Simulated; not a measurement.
This concerns the energy change from cell B to cell A (1 Al replaced by Sc). Reaction: cell B + Sc (hcp) → cell A + Al (fcc). The sign is products less reactants.

Cell A: a periodic stack of composition ScAl15Cu4, 3.66 g/cm³, lattice held at the given values, so it may be under stress; spin state with PBE: run without spin, k-point mesh 11×11×3.
```
CELL_PARAMETERS angstrom
      4.05000     0.00000     0.00000
      0.00000     4.05000     0.00000
      0.00000     0.00000    19.47935
ATOMIC_POSITIONS crystal
  Al 0.00000 0.00000 0.01005
  Al 0.50000 0.50000 0.01303
  Al 0.50000 0.00000 0.11358
  Al 0.00000 0.50000 0.11108
  Al 0.00000 0.00000 0.21174
  Al 0.50000 0.50000 0.21413
  Sc 0.50000 0.00000 0.31718
  Al 0.00000 0.50000 0.31928
  Cu 0.00000 0.00000 0.40177
  Cu 0.50000 0.50000 0.54693
  Al 0.00000 0.50000 0.47184
  Al 0.50000 0.00000 0.47384
  Al 0.00000 0.50000 0.61974
  Al 0.50000 0.00000 0.61869
  Cu 0.00000 0.00000 0.69258
  Cu 0.50000 0.50000 0.83767
  Al 0.00000 0.50000 0.76504
  Al 0.50000 0.00000 0.76441
  Al 0.00000 0.50000 0.91048
  Al 0.50000 0.00000 0.91133
```

Cell B: a periodic stack of composition Al16Cu4, 3.56 g/cm³, lattice held at the given values, so it may be under stress; spin state with PBE: run without spin, k-point mesh 11×11×3.
```
CELL_PARAMETERS angstrom
      4.05000     0.00000     0.00000
      0.00000     4.05000     0.00000
      0.00000     0.00000    19.47935
ATOMIC_POSITIONS crystal
  Al 0.00000 0.00000 0.01286
  Al 0.50000 0.50000 0.01580
  Al 0.50000 0.00000 0.11622
  Al 0.00000 0.50000 0.11622
  Al 0.00000 0.00000 0.21663
  Al 0.50000 0.50000 0.21957
  Al 0.50000 0.00000 0.32009
  Al 0.00000 0.50000 0.32009
  Cu 0.00000 0.00000 0.39467
  Cu 0.50000 0.50000 0.54195
  Al 0.00000 0.50000 0.46907
  Al 0.50000 0.00000 0.46907
  Al 0.00000 0.50000 0.61622
  Al 0.50000 0.00000 0.61622
  Cu 0.00000 0.00000 0.69049
  Cu 0.50000 0.50000 0.83777
  Al 0.00000 0.50000 0.76337
  Al 0.50000 0.00000 0.76337
  Al 0.00000 0.50000 0.91235
  Al 0.50000 0.00000 0.91235
```

Reference: Al (fcc, Fm-3m), 1 atom in the cell, k-point mesh 26×26×26 on the run's own vectors. Conventional cell: a = 4.0416 Å, b = 4.0416 Å, c = 4.0416 Å, α = 90.00°, β = 90.00°, γ = 90.00°.

Reference: Sc (hcp, P6₃/mmc), 2 atoms in the cell, k-point mesh 24×24×12 on the run's own vectors. Conventional cell: a = b = 3.3177 Å, c = 5.1849 Å, α = β = 90.00°, γ = 120.00°.

Plane-wave PAW calculations with the program, its default PAW set, cutoff 420 eV, 500 eV for r2SCAN. The structures are at rest with PBE, within the held lattices; other levels are single points on them. Neutral cells; Fermi-Dirac smearing of at most 0.10 eV in the solids, energies taken to zero width. The lattices are those relaxed with PBE or held as stated, so at other levels the solids can be strained, which adds to the spread. Larger cells are relaxed from a start prepared with the learned potential CHGNet till forces fall under 0.03 eV/Å, which some starts already meet. A dispersion term (D3(BJ), or D4 for r2SCAN) was computed beside these levels and is taken off wherever the name lacks it. Static lattices, no vibrational contributions. The structures are the rest points that the relaxations reached, not proven lowest. No correction for cell size. Cell A has symmetry Pmm2 within 0.02 Å and got no random move, so less symmetric positions, which may lie lower, weren't tried. Cell B has symmetry P4/nmm within 0.02 Å and got no random move, so less symmetric positions, which may lie lower, weren't tried.

Problem. Predict the value from PBE.

Solution. -0.62 eV, for cell B + Sc (hcp) → cell A + Al (fcc).

Problem. What do the other levels give, and how wide is the spread?

Solution. 
| Functional | value (eV) | less PBE |
|---|---|---|
| r2SCAN | -0.72 | -0.10 |

The levels shown span 0.10 eV, from r2SCAN (-0.72) to PBE (-0.62).
